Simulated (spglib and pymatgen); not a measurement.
## Eu(ZnGe)2 in P4/nmm

Space group P4/nmm, origin choice 1 (No. 129); a = b = 4.317 Å, c = 10.510 Å, α = β = γ = 90.00°

```tsv
atom	site	symmetry	x	y	z
Eu	2c	4mm	0.0000	0.5000	0.2497
Zn	2b	-4m2	0.5000	0.5000	0.5000
Zn	2c	4mm	0.5000	0.0000	0.1330
Ge	2a	-4m2	0.0000	0.0000	0.0000
Ge	2c	4mm	0.5000	0.0000	0.3652
```

In the conventional cell, repeated periodically, the Eu atom at (0.0000, 0.5000, 0.2497) of the first cell is replaced by Sc; no atom relaxes.

Task: What space group results, and how do the sites split?

Result: Tetragonal, point group 4mm (order 8, from 16), Pearson symbol tP10. Sites in one of the equivalent settings:

Space group P4mm (No. 99); a = b = 4.3173 Å, c = 10.5100 Å, α = β = γ = 90.00°

| atom | site | symmetry | x | y | z |
|---|---|---|---|---|---|
| Sc | 1a | 4mm | 0.0000 | 0.0000 | 0.2497 |
| Eu | 1b | 4mm | 0.5000 | 0.5000 | 0.7503 |
| Zn | 2c | 2mm. | 0.0000 | 0.5000 | 0.5000 |
| Zn | 1b | 4mm | 0.5000 | 0.5000 | 0.1330 |
| Zn | 1a | 4mm | 0.0000 | 0.0000 | 0.8670 |
| Ge | 2c | 2mm. | 0.0000 | 0.5000 | 0.0000 |
| Ge | 1b | 4mm | 0.5000 | 0.5000 | 0.3652 |
| Ge | 1a | 4mm | 0.0000 | 0.0000 | 0.6348 |

Coordinates from mp-19808 of the Materials Project (computed, not measured). Worked out with spglib and pymatgen to 0.01 Å.
